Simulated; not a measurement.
System: interstitial Na in CaWO4 (C2/c) (charge state +1). Method: PBE, PAW (plane waves to 420 eV).

Input file:

Input for a build of the program from before 0.2:
```yaml
crystal:
  lattice:
    - [14.99573544, 0.0, -0.19024784]
    - [0.0, 11.52374767, 0.0]
    - [-7.39736298, 0.0, 7.6006644]
  atoms:
    - { symbol: Ca, position: [0.2508775, 0.870967, 0.1274893] }
    - { symbol: Ca, position: [0.2536825, 0.8669817, 0.6308665] }
    - { symbol: Ca, position: [0.7510567, 0.8753311, 0.1229036] }
    - { symbol: Ca, position: [0.7472929, 0.872419, 0.6208806] }
    - { symbol: Ca, position: [-0.0006466, 0.6251866, 0.3661233] }
    - { symbol: Ca, position: [-0.0085786, 0.6298058, 0.861133] }
    - { symbol: Ca, position: [0.5077389, 0.6287871, 0.3882384] }
    - { symbol: Ca, position: [0.5044141, 0.6245337, 0.8860828] }
    - { symbol: W, position: [0.0095625, 0.8884014, 0.1258231] }
    - { symbol: W, position: [-0.0013507, 0.8704618, 0.6162861] }
    - { symbol: W, position: [0.4960637, 0.8713733, 0.1279632] }
    - { symbol: W, position: [0.5018227, 0.867896, 0.6320066] }
    - { symbol: W, position: [0.2623983, 0.6143399, 0.3868321] }
    - { symbol: W, position: [0.2402103, 0.6145311, 0.8681275] }
    - { symbol: W, position: [0.7473665, 0.635811, 0.3691247] }
    - { symbol: W, position: [0.7542043, 0.6301734, 0.8770451] }
    - { symbol: O, position: [0.3405659, 0.7201158, 0.3630306] }
    - { symbol: O, position: [0.3301109, 0.7031642, 0.84797] }
    - { symbol: O, position: [0.8312471, 0.7111487, 0.3244878] }
    - { symbol: O, position: [0.829532, 0.7131733, 0.8258075] }
    - { symbol: O, position: [0.4175958, 0.7888116, 0.1738191] }
    - { symbol: O, position: [0.4250909, 0.7909778, 0.6860626] }
    - { symbol: O, position: [0.924882, 0.7974609, 0.1527929] }
    - { symbol: O, position: [0.909863, 0.784177, 0.6430108] }
    - { symbol: O, position: [0.1762905, 0.7002583, 0.4153512] }
    - { symbol: O, position: [0.1599562, 0.7157091, 0.8931949] }
    - { symbol: O, position: [0.6635201, 0.7187771, 0.4083141] }
    - { symbol: O, position: [0.6737375, 0.7116732, 0.9216792] }
    - { symbol: O, position: [0.0798044, 0.7938757, 0.0784193] }
    - { symbol: O, position: [0.0792175, 0.7905558, 0.5710576] }
    - { symbol: O, position: [0.5824092, 0.7897003, 0.0930275] }
    - { symbol: O, position: [0.5860157, 0.7847944, 0.5946818] }
    - { symbol: O, position: [0.1358433, 0.9555653, 0.3451302] }
    - { symbol: O, position: [0.11429, 0.9568512, 0.8191158] }
    - { symbol: O, position: [0.6061023, 0.9696396, 0.3203581] }
    - { symbol: O, position: [0.6232088, 0.9564211, 0.8272102] }
    - { symbol: O, position: [0.1408873, 0.5433291, 0.1625294] }
    - { symbol: O, position: [0.1243791, 0.5360062, 0.6541104] }
    - { symbol: O, position: [0.6272331, 0.5436892, 0.1778075] }
    - { symbol: O, position: [0.6358649, 0.5380847, 0.6842759] }
    - { symbol: O, position: [0.3849803, 0.9601404, 0.4363604] }
    - { symbol: O, position: [0.3722085, 0.9513513, 0.9230938] }
    - { symbol: O, position: [0.8812661, 0.9610016, 0.4200557] }
    - { symbol: O, position: [0.8877689, 0.9753519, 0.9162855] }
    - { symbol: O, position: [0.3577305, 0.5392457, 0.087918] }
    - { symbol: O, position: [0.3795479, 0.5365211, 0.6007903] }
    - { symbol: O, position: [0.8781227, 0.5451138, 0.0766381] }
    - { symbol: O, position: [0.861174, 0.5430615, 0.5624036] }
    - { symbol: Ca, position: [-0.0001464, 0.3766112, 0.1184697] }
    - { symbol: Ca, position: [-0.0084889, 0.3754935, 0.6165317] }
    - { symbol: Ca, position: [0.4976918, 0.3764461, 0.1325589] }
    - { symbol: Ca, position: [0.5047509, 0.3758768, 0.6321153] }
    - { symbol: Ca, position: [0.2609295, 0.1183132, 0.4106545] }
    - { symbol: Ca, position: [0.2357384, 0.118602, 0.8507842] }
    - { symbol: Ca, position: [0.7491532, 0.1255583, 0.3741774] }
    - { symbol: Ca, position: [0.7451809, 0.1266809, 0.8715133] }
    - { symbol: W, position: [0.2544747, 0.4241126, 0.1311647] }
    - { symbol: W, position: [0.2478832, 0.3823381, 0.6283718] }
    - { symbol: W, position: [0.7491477, 0.3643248, 0.1233213] }
    - { symbol: W, position: [0.7485995, 0.3783801, 0.6243586] }
    - { symbol: W, position: [-0.0024956, 0.1286964, 0.3674714] }
    - { symbol: W, position: [-0.0199767, 0.102439, 0.8693978] }
    - { symbol: W, position: [0.5104671, 0.1156803, 0.3844675] }
    - { symbol: W, position: [0.5069091, 0.1375735, 0.8949782] }
    - { symbol: O, position: [0.0831912, 0.2092287, 0.3313033] }
    - { symbol: O, position: [0.0670583, 0.1846039, 0.8304482] }
    - { symbol: O, position: [0.577992, 0.2107598, 0.3352732] }
    - { symbol: O, position: [0.5846373, 0.215702, 0.84147] }
    - { symbol: O, position: [0.1783095, 0.3170332, 0.1654983] }
    - { symbol: O, position: [0.1625394, 0.2900753, 0.6556936] }
    - { symbol: O, position: [0.6579746, 0.2806266, 0.1513109] }
    - { symbol: O, position: [0.6718903, 0.2915543, 0.6696691] }
    - { symbol: O, position: [0.4277409, 0.1946299, 0.4184626] }
    - { symbol: O, position: [0.4157943, 0.2107632, 0.9289037] }
    - { symbol: O, position: [0.9117129, 0.212873, 0.4017663] }
    - { symbol: O, position: [0.9143325, 0.211899, 0.9088871] }
    - { symbol: O, position: [0.3163894, 0.3124137, 0.0867339] }
    - { symbol: O, position: [0.3350911, 0.2914124, 0.6036969] }
    - { symbol: O, position: [0.8353407, 0.2859454, 0.085248] }
    - { symbol: O, position: [0.8224349, 0.2939726, 0.5723066] }
    - { symbol: O, position: [0.3774404, 0.483844, 0.3548311] }
    - { symbol: O, position: [0.3662584, 0.4632143, 0.8386544] }
    - { symbol: O, position: [0.8665252, 0.4542106, 0.3183229] }
    - { symbol: O, position: [0.874456, 0.4624338, 0.8256422] }
    - { symbol: O, position: [0.377459, 0.0359455, 0.1729731] }
    - { symbol: O, position: [0.3886453, 0.0465449, 0.7004153] }
    - { symbol: O, position: [0.8858777, 0.0366959, 0.1703572] }
    - { symbol: O, position: [0.8605406, 0.0330109, 0.6486338] }
    - { symbol: O, position: [0.1342694, 0.461563, 0.4159469] }
    - { symbol: O, position: [0.1174345, 0.4799426, 0.8938898] }
    - { symbol: O, position: [0.622685, 0.4621355, 0.4235863] }
    - { symbol: O, position: [0.6348668, 0.458316, 0.9327374] }
    - { symbol: O, position: [0.1150366, 0.0304987, 0.0799634] }
    - { symbol: O, position: [0.1180006, 0.0426561, 0.5683517] }
    - { symbol: O, position: [0.6210917, 0.0393306, 0.0798567] }
    - { symbol: O, position: [0.6328337, 0.0336254, 0.5920698] }
    - { symbol: Na, position: [0.2391664, 0.1693015, 0.1209963] }
  symmetry: { detect: false }
basis:
  ecutwfc: 420
  ecutrho_ratio: 4
  xc_grid: 2
kpoints:
  mp_grid: { grid: [1, 1, 1] }
hamiltonian:
  xc: pbe
  dispersion: none
  pseudopotentials: { kind: paw }
total_charge: 1
scf:
  occupations: { method: fermi_dirac, width: 0.01 }
  n_bands: 415
  lower_state_search: "off"
relax:
  f_tol: 0.025
  max_steps: 70
  adjacent_minimum: "off"
  escape_saddle: false
output:
  forces: true
```

Output (shortened: later set-up and iteration lines, positions, band rows cut):

```
Relaxation: its limit of steps is 70 (relax.max_steps)
WARN dft: RAYON_NUM_THREADS=4 ignored (pool sized by the plan → 4); use --threads N
Pseudopotentials: kind: paw
Pseudopotential: Ca, paw, valence charge 10
Pseudopotential: W, paw, valence charge 14
Pseudopotential: O, paw, valence charge 6
Pseudopotential: Na, paw, valence charge 9
Functional definition: PBE
Crystal: 97 atoms, lattice volume = 1297.231 Å³
Basis set: ecut = 420 eV, 25385 PW (Γ), exchange–correlation on 216×160×144 points (8 copies of the dense FFT grid, shifted against one another)
Bands: 415, of which v1, the nominal top of the filled ones, is band 388 counted from 1 (387 counted from 0)
Symmetry: 1 space group operations
k-points: 1
Initial density: superposition of atomic densities (neutral atoms scaled as one to the charged cell's electrons …
Initial wavefunctions: pseudopotential atomic-orbital guess
Eigensolver: davidson (1 slots, one band per worker (no LLC map))
Functional: x = pbe(κ = 0.804, μ = 0.2195149727645171), c = pbe(β = 0.06672455060314922)
SCF iter   1: F=—  HF=-233133.528538 eV  |F-HF|=—  |Δ(HF+E_count)|=         —  Δρ=3.30e-3  dr2=1.29e-1  ethr=1.77e-3  ⟨swp⟩=6.0  Hψ=1621  notcnv=0
all-band conjugate gradients solve this SCF's bands
preconditioner: auto → Resta (q_TF=auto, 2.504 Å⁻¹)
SCF iter   2: F=—  HF=-233133.556968 eV  |F-HF|=—  |Δ(HF+E_count)|=   2.84e-2  Δρ=1.53e-3  dr2=3.14e-2  ethr=1.66e-5  ⟨swp⟩=2.0  Hψ=833  notcnv=0  defer=19
SCF iter   3: F=—  HF=-233133.555410 eV  |F-HF|=—  |Δ(HF+E_count)|=   1.56e-3  Δρ=7.77e-4  dr2=1.13e-2  ethr=4.04e-6  ⟨swp⟩=4.0  Hψ=601  notcnv=0  defer=19
SCF iter   4: F=—  HF=-233133.556573 eV  |F-HF|=—  |Δ(HF+E_count)|=   1.16e-3  Δρ=2.34e-4  dr2=1.23e-3  ethr=1.46e-6  ⟨swp⟩=2.0  Hψ=739  notcnv=0  defer=19
SCF iter   5: F=—  HF=-233133.556544 eV  |F-HF|=—  |Δ(HF+E_count)|=   2.88e-5  Δρ=2.15e-4  dr2=6.89e-4  ethr=1.58e-7  ⟨swp⟩=2.0  Hψ=652  notcnv=0  defer=19
SCF iter   6: F=—  HF=-233133.556456 eV  |F-HF|=—  |Δ(HF+E_count)|=   8.79e-5  Δρ=6.45e-5  dr2=7.73e-5  ethr=8.88e-8  ⟨swp⟩=2.0  Hψ=652  notcnv=0  defer=19
SCF iter   7: F=-233133.556467 eV  HF=-233133.556472 eV  |F-HF|=5.20e-6  |Δ(HF+E_count)|=   1.59e-5  Δρ=3.19e-5  dr2=1.51e-5  ethr=2.01e-9  ⟨swp⟩=2.0  Hψ=1403  notcnv=0
SCF 1 converged in 7 iterations: F = -233133.556467 eV  dr2 = 1.51e-5
relax step   1: F+E_penalty+E_count = -233133.55646684 eV  Δ(F+E_penalty+E_count) = +0.000e0 eV  max|allowed force component| = 3.084e0 eV/Å  Δτ_max = 0.0000 Å  (7 SCF iters, dr2 threshold 1.56e-5 eV, accepted)
density extrapolation: transplant  |δρ|_rms = 5.531e-2 e/Å³  SAD shift = 1.201e-1 e/Å³
SCF 2 converged in 7 iterations: F = -233135.149460 eV  dr2 = 1.42e-5
relax step   2: F+E_penalty+E_count = -233135.14945966 eV  Δ(F+E_penalty+E_count) = -1.593e0 eV  max|allowed force component| = 6.134e-1 eV/Å  Δτ_max = 0.1260 Å  (7 SCF iters, dr2 threshold 1.00e-4 eV, accepted)
density extrapolation: transplant  |δρ|_rms = 5.576e-2 e/Å³  SAD shift = 1.739e-1 e/Å³
SCF 3 converged in 8 iterations: F = -233135.596201 eV  dr2 = 8.23e-6
relax step   3: F+E_penalty+E_count = -233135.59620122 eV  Δ(F+E_penalty+E_count) = -4.467e-1 eV  max|allowed force component| = 6.424e-1 eV/Å  Δτ_max = 0.2000 Å  (8 SCF iters, dr2 threshold 2.35e-5 eV, accepted)
density extrapolation: transplant  |δρ|_rms = 5.581e-2 e/Å³  SAD shift = 1.652e-1 e/Å³
SCF 4 converged in 7 iterations: F = -233135.625582 eV  dr2 = 2.25e-5
relax step   4: F+E_penalty+E_count = -233135.62558242 eV  Δ(F+E_penalty+E_count) = -2.938e-2 eV  max|allowed force component| = 8.993e-1 eV/Å  Δτ_max = 0.2000 Å  (7 SCF iters, dr2 threshold 2.58e-5 eV, accepted)
density extrapolation: transplant  |δρ|_rms = 5.581e-2 e/Å³  SAD shift = 5.730e-2 e/Å³
SCF 5 converged in 6 iterations: F = -233135.801986 eV  dr2 = 8.46e-5
relax step   5: F+E_penalty+E_count = -233135.80198579 eV  Δ(F+E_penalty+E_count) = -1.764e-1 eV  max|allowed force component| = 8.426e-2 eV/Å  Δτ_max = 0.0781 Å  (6 SCF iters, dr2 threshold 1.00e-4 eV, accepted)
density extrapolation: transplant  |δρ|_rms = 5.580e-2 e/Å³  SAD shift = 1.707e-2 e/Å³
SCF 6 converged in 9 iterations: F = -233135.806668 eV  dr2 = 8.61e-9
relax step   6: F+E_penalty+E_count = -233135.80666784 eV  Δ(F+E_penalty+E_count) = -4.682e-3 eV  max|allowed force component| = 3.233e-2 eV/Å  Δτ_max = 0.0217 Å  (9 SCF iters, accepted)
density extrapolation: transplant  |δρ|_rms = 5.580e-2 e/Å³  SAD shift = 7.618e-3 e/Å³
SCF 7 converged in 7 iterations: F = -233135.807531 eV  dr2 = 6.81e-8
relax step   7: F+E_penalty+E_count = -233135.80753113 eV  Δ(F+E_penalty+E_count) = -8.633e-4 eV  max|allowed force component| = 1.287e-2 eV/Å  Δτ_max = 0.0099 Å  (7 SCF iters, accepted)
SCF converged after 7 iterations
Free energy (F): -233135.807531 eV
Harris-Foulkes:  -233135.807531 eV  (|F-HF|=1.58e-8)
Internal energy: -233135.807531 eV  (E = F + TS)
E sigma→0 (E₀):  -233135.807531 eV
Fermi energy:    8.959114 eV
--- Per-component energies (eV) ---
  E_band       = -6798.086199
  E_kinetic    = 22895.345320
  E_local      = -53353.962632  (includes V_loc(G=0)·N_el)
  E_nonlocal   = 4187.349705
  E_hartree    = 18699.720182
  E_xc         = -11202.981795
  E_vxc        = -12595.730721  (∫ρ·V_xc dr)
  E_paw        = -161095.179056  (= ΣΔE_a)
  E_vpaw       = -5330.684595  (= ΣTr[D̂ρ^β])
  E_aug_tail   = 0.156453  (compensation charges beyond the density's cutoff)
  E_ewald      = -53266.255709
  E_smearing   = -0.000000  (= −TS)
  E_closure    = -0.000000  (closes the sum)
  E_deformation_potential = 16.405610  (in the stress; not in F)
  Σ components = -233135.807531   (vs F -233135.807531, Δ=0.00e0)
  [band-id]    e_kinetic+e_local+e_nonlocal+2·e_hartree+e_vxc+e_vpaw+e_augmentation_tail = -6798.086105   (vs E_band -6798.086199, Δ=9.36e-5)
--- Forces (eV/Å), atoms counted from 1 ---
  atom   1  Ca     0.00058912     0.00438719     0.00000766
  atom   2  Ca     0.00077757    -0.00071716     0.00053520
  atom   3  Ca     0.00009718    -0.00147541     0.00029714
  atom   4  Ca    -0.00061860    -0.00319793    -0.00000898
  atom   5  Ca    -0.00050885     0.00016975    -0.00119540
  atom   6  Ca     0.00081110     0.00158102    -0.00001468
  atom   7  Ca    -0.00058314     0.00187617    -0.00169307
  atom   8  Ca     0.00101142    -0.00013846     0.00018727
  atom   9  W     -0.00063005     0.00017570    -0.00006115
  atom  10  W     -0.00106159    -0.00085746    -0.00088064
  atom  11  W     -0.00033699    -0.00067390    -0.00120101
  atom  12  W      0.00009165    -0.00071272     0.00151034
  atom  13  W      0.00017073     0.00075216     0.00108077
  atom  14  W      0.00148324    -0.00002185    -0.00057337
  atom  15  W      0.00199304     0.00128705    -0.00235476
  atom  16  W     -0.00135832     0.00168432     0.00229378
  atom  17  O     -0.00159222    -0.00188116     0.00109664
  atom  18  O     -0.00299067    -0.00268531     0.00050353
  atom  19  O     -0.00075082    -0.00084246     0.00031808
  atom  20  O      0.00009771    -0.00157640    -0.00098880
  atom  21  O     -0.00069012     0.00162568    -0.00091916
  atom  22  O      0.00075685     0.00127848    -0.00056035
  atom  23  O      0.00254277     0.00062474     0.00067753
  atom  24  O      0.00149529    -0.00003052    -0.00110147
  atom  25  O      0.00296420    -0.00124640    -0.00060015
  atom  26  O      0.00127362    -0.00175337    -0.00190640
  atom  27  O     -0.00043216    -0.00032397     0.00129024
  atom  28  O     -0.00008891    -0.00008570    -0.00012973
  atom  29  O      0.00059134     0.00010179     0.00113607
  atom  30  O     -0.00085977    -0.00031935     0.00024844
  atom  31  O     -0.00181042     0.00073098    -0.00049418
  atom  32  O     -0.00135763     0.00028732     0.00147336
  atom  33  O      0.00120096     0.00072170    -0.00098014
  atom  34  O     -0.00214296     0.00051565     0.00017760
  atom  35  O      0.00053591     0.00352479     0.00314188
  atom  36  O      0.00133502    -0.00010331    -0.00020290
  atom  37  O     -0.00059496    -0.00087610    -0.00237583
  atom  38  O      0.00049204     0.00209445     0.00143149
  atom  39  O     -0.00060083     0.00074326     0.00144942
  atom  40  O      0.00135164    -0.00137428    -0.00062084
  atom  41  O      0.00129605     0.00008583    -0.00029622
  atom  42  O     -0.00081019    -0.00168747     0.00185225
  atom  43  O     -0.00126013    -0.00040256     0.00070051
  atom  44  O     -0.00103685     0.00219332    -0.00198372
  atom  45  O     -0.00065235    -0.00126126     0.00230831
  atom  46  O      0.00037257     0.00107834    -0.00090005
  atom  47  O      0.00094843    -0.00024836    -0.00093445
  atom  48  O     -0.00046794    -0.00139146     0.00114663
  atom  49  Ca    -0.00022208    -0.00113234     0.00079117
  atom  50  Ca    -0.00027917    -0.00326005     0.00134923
  atom  51  Ca    -0.00047574    -0.00069924    -0.00104447
  atom  52  Ca    -0.00150074    -0.00208505    -0.00199072
  atom  53  Ca    -0.01287269    -0.00027829     0.00795692
  atom  54  Ca     0.01221965    -0.00116712    -0.00621442
  atom  55  Ca    -0.00007382     0.00174592    -0.00002586
  atom  56  Ca    -0.00297229     0.00130894     0.00235372
  atom  57  W      0.00091864    -0.00913122    -0.00251318
  atom  58  W      0.00056192     0.00174480     0.00016029
  atom  59  W      0.00047755     0.00328915    -0.00103495
  atom  60  W      0.00024628     0.00066376    -0.00113721
  atom  61  W     -0.00246335     0.00132574     0.00048560
  atom  62  W      0.00019624     0.00458374     0.00307496
  atom  63  W     -0.00062086     0.00079759    -0.00399718
  atom  64  W      0.00014718     0.00044741    -0.00168554
  atom  65  O      0.00091585     0.00392507    -0.00234455
  atom  66  O     -0.00348735     0.00182077     0.00013862
  atom  67  O      0.00071863    -0.00026115    -0.00149408
  atom  68  O     -0.00194262    -0.00172020     0.00115294
  atom  69  O      0.00228107     0.00131508    -0.00189522
  atom  70  O     -0.00065996     0.00314306    -0.00173581
  atom  71  O     -0.00217618    -0.00044240     0.00018504
  atom  72  O      0.00204747     0.00154562     0.00054921
  atom  73  O      0.00555826    -0.00029477    -0.00008089
  atom  74  O      0.00150002     0.00290945     0.00246543
  atom  75  O      0.00101354    -0.00187627    -0.00070135
  atom  76  O     -0.00046079    -0.00240553     0.00192094
  atom  77  O      0.00025250     0.00459397     0.00172868
  atom  78  O      0.00246450     0.00125325     0.00119440
  atom  79  O      0.00161313    -0.00069405    -0.00092294
  atom  80  O      0.00063021    -0.00065047    -0.00035881
  atom  81  O     -0.00001138     0.00022954    -0.00031987
  atom  82  O     -0.00063171    -0.00117792    -0.00281829
  atom  83  O      0.00051430     0.00091915    -0.00042975
  atom  84  O     -0.00227507    -0.00110602    -0.00370955
  atom  85  O     -0.00137461    -0.00094905     0.00401878
  atom  86  O      0.00198862    -0.00236906    -0.00171066
  atom  87  O     -0.00106798     0.00051881     0.00226679
  atom  88  O      0.00012612    -0.00131182     0.00187661
  atom  89  O     -0.00065517    -0.00111668     0.00229304
  atom  90  O     -0.00092417     0.00033533     0.00068650
  atom  91  O      0.00159508    -0.00244589     0.00427984
  atom  92  O     -0.00010046    -0.00054252     0.00147373
  atom  93  O      0.00063769     0.00050984    -0.00429709
  atom  94  O     -0.00316094    -0.00290660     0.00068393
  atom  95  O      0.00068012     0.00072302    -0.00197374
  atom  96  O      0.00055671     0.00015099    -0.00212140
  atom  97  Na    -0.00051695    -0.00141885     0.00158341
  max |Σ_I F_I| component: 2.19e-5 eV/Å
--- Band table ---
  band table: none
--- Relaxed structure (7 steps of the walk, 7 accepted, 0 SCFs on fresh bases) ---
  F+E_penalty+E_count = -233135.80753113 eV   max|allowed force component| = 1.287e-2 eV/Å
```
